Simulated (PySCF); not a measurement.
Lewis adducts of Ga(H)3. All species are isolated molecules in the gas phase. One relaxed conformer stands for each flexible species; it need not be the lowest. Strings in code marks are SMILES.

The charge on the central atom (meta-Löwdin) from two functionals at the same geometries (PBE0-D3(BJ)/def2-SVP), both in PySCF: PBE-D3(BJ)/def2-TZVP and ωB97X-D3(BJ)/def2-TZVP. 

| species | PBE-D3(BJ)/def2-TZVP (e) | ωB97X-D3(BJ)/def2-TZVP (e) |
|---|---|---|
| adduct with N(CH3)3 ([Ga(H)3(N(CH3)3)]) | -0.06 | 0.06 |
| adduct with O(CH3)2 ([Ga(H)3(O(CH3)2)]) | 0.03 | 0.15 |
| adduct with CO ([Ga(H)3(CO)]) | -0.10 | 0.00 |
| adduct with NCH | -0.02 | 0.09 |
| adduct with CH3CN ([Ga(H)3(CH3CN)]) | -0.03 | 0.08 |
| adduct with H2S ([Ga(H)3(H2S)]) | -0.06 | 0.06 |

Over these rows, drawn at random from the members with no instability flagged (it was tested for open shells, ions and some series alone), PBE minus ωB97X-D3(BJ): mean -0.11 e, from -0.12 e to -0.10 e.
